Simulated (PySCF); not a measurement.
(2R)-2-fluorobutan-1-ol (C4H9FO), SMILES CC[C@@H](F)CO. Atoms are numbered in the order given.

```xyz
15

C     -2.3482     0.2146     0.2959
C     -0.9872     0.4943    -0.3356
C      0.1298    -0.3341     0.2700
F     -0.1182    -1.6849     0.0504
C      1.5058    -0.0225    -0.3139
O      1.8919     1.3109    -0.0749
H     -2.6050    -0.8515     0.2008
H     -3.1422     0.8033    -0.1884
H     -2.3490     0.4668     1.3694
H     -1.0152     0.2832    -1.4188
H     -0.7030     1.5534    -0.2276
H      0.1560    -0.1851     1.3684
H      2.2340    -0.7539     0.0853
H      1.4677    -0.1594    -1.4064
H      2.0846     1.4063     0.8647
```

Geometry: ωB97X-D3(BJ)/def2-SVP. Other conformers were not sampled.

Two levels are set side by side: PBE/pcSseg-1 (PySCF) and PBE0/pcSseg-1 (PySCF). GIAO shifts against CFCl3 (¹⁹F), H2O (¹⁷O), TMS (¹H), TMS (¹³C) at the same level; non-relativistic, no solvent, atoms listed together averaged. Differences are taken from unrounded values.

```
quantity              PBE0     PBE  PBE minus PBE0
------------------  ------  ------  --------------
δ(¹³C) of C1 (ppm)    14.2    14.6             0.4
δ(¹³C) of C2 (ppm)    31.3    33.2             1.9
δ(¹³C) of C3 (ppm)    99.0   103.4             4.4
δ(¹⁹F) of F4 (ppm)  -228.5  -245.6           -17.2
δ(¹³C) of C5 (ppm)    70.5    74.0             3.5
δ(¹⁷O) of O6 (ppm)    24.1    34.1            10.0
δ(¹H) of H12 (ppm)    4.13    4.25            0.12
δ(¹H) of H15 (ppm)   -0.06   -0.27           -0.21
```

Rough cost on one machine, each run with all the roots and properties that it gave: PBE0 against PBE within a factor of 2.
